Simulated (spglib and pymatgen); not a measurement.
# CsYMnSe$_{3}$ structure problem

```cif
data_Cs4Mn4Se12Y4
_chemical_formula_sum 'Cs4 Y4 Mn4 Se12'
_space_group_name_H-M_alt 'Cmcm'
_space_group_IT_number 63
_space_group_name_Hall '-C 2c 2'
_cell_length_a 4.25579
_cell_length_b 16.14978
_cell_length_c 11.09884
_cell_angle_alpha 90.000
_cell_angle_beta 90.000
_cell_angle_gamma 90.000
loop_
_atom_site_label
_atom_site_type_symbol
_atom_site_symmetry_multiplicity
_atom_site_Wyckoff_symbol
_atom_site_fract_x
_atom_site_fract_y
_atom_site_fract_z
_atom_site_occupancy
Cs1 Cs 4 c 0.00000 0.25725 0.25000 1
Y1 Y 4 a 0.00000 0.00000 0.00000 1
Mn1 Mn 4 c 0.00000 0.53719 0.25000 1
Se1 Se 8 f 0.00000 0.61601 0.05760 1
Se2 Se 4 c 0.00000 0.05452 0.75000 1
```

Treat the ions as point charges Cs +1, Y +3, Mn +2, Se -2: what are the Madelung potentials and the lattice sum per formula unit?

Ewald energy -105.47 eV per CsYMnSe3 (-10176 kJ/mol). Potentials: Cs (4c) -9.24 V, Y (4a) -21.02 V, Mn (4c) -15.44 V, Se (8f) 17.28 V, Se (4c) 19.31 V (zero of potential: the cell average). This is the point-charge term alone, without repulsion, polarisation or covalency.

Structure: Materials Project mp-1213646, relaxed with DFT. Worked out with spglib and pymatgen to 0.01 Å.
